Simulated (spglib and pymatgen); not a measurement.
Here is the system:

```
Ho2Ga8Co
1.0
    4.17771     0.00000     0.00000
    0.00000     4.17771     0.00000
    0.00000     0.00000    10.99857
Ho Ga Co
2 8 1
Direct
  0.00000   0.00000   0.69449
  0.00000   0.00000   0.30551
  0.50000   0.00000   0.50000
  0.00000   0.50000   0.50000
  0.50000   0.00000   0.88437
  0.50000   0.00000   0.11563
  0.00000   0.50000   0.88437
  0.00000   0.50000   0.11563
  0.50000   0.50000   0.30577
  0.50000   0.50000   0.69423
  0.00000   0.00000   0.00000
```

**Question.** Reduce this cell to its standard setting and name the space group.

**Answer.** Tetragonal, point group 4/mmm, Pearson symbol tP11; the primitive cell holds 11 atoms. Sites, in one of the equivalent choices of origin:

Space group P4/mmm (No. 123); a = b = 4.178 Å, c = 10.999 Å, α = β = γ = 90.00°

| atom | site | symmetry | x | y | z |
|---|---|---|---|---|---|
| Ho | 2g | 4mm | 0.0000 | 0.0000 | 0.3055 |
| Ga | 2e | mmm. | 0.0000 | 0.5000 | 0.5000 |
| Ga | 4i | 2mm. | 0.0000 | 0.5000 | 0.1156 |
| Ga | 2h | 4mm | 0.5000 | 0.5000 | 0.3058 |
| Co | 1a | 4/mmm | 0.0000 | 0.0000 | 0.0000 |

Structure: Materials Project mp-4513, relaxed with DFT. (spglib and pymatgen; tolerance 0.01 Å.)
